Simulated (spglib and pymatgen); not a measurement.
ErMoC2: orthorhombic, a = 5.6774 Å, b = 3.3632 Å, c = 10.7623 Å, α = 90.00°, β = 90.00°, γ = 90.00°.

Problem. Give the spacings of the planes (-2 2 3) and (2 -2 3) and the angle between them.

Solution. d(-2 2 3) = 1.342 Å, d(2 -2 3) = 1.342 Å, angle between normals 136.1°; both lie in the zone [110].

Problem. Compute d for (3 -1 0) and (-1 0 3) and their interplanar angle.

Solution. d(3 -1 0) = 1.649 Å, d(-1 0 3) = 3.033 Å, angle between normals 117.7°; both lie in the zone [-3 -9 -1].

Problem. Compute d for (310) and (001) and their interplanar angle.

Solution. d(310) = 1.649 Å, d(001) = 10.762 Å, angle between normals 90.0°; both lie in the zone [1 -3 0].

Structure: Materials Project mp-1188769, relaxed with DFT. (spglib and pymatgen; tolerance 0.01 Å.)
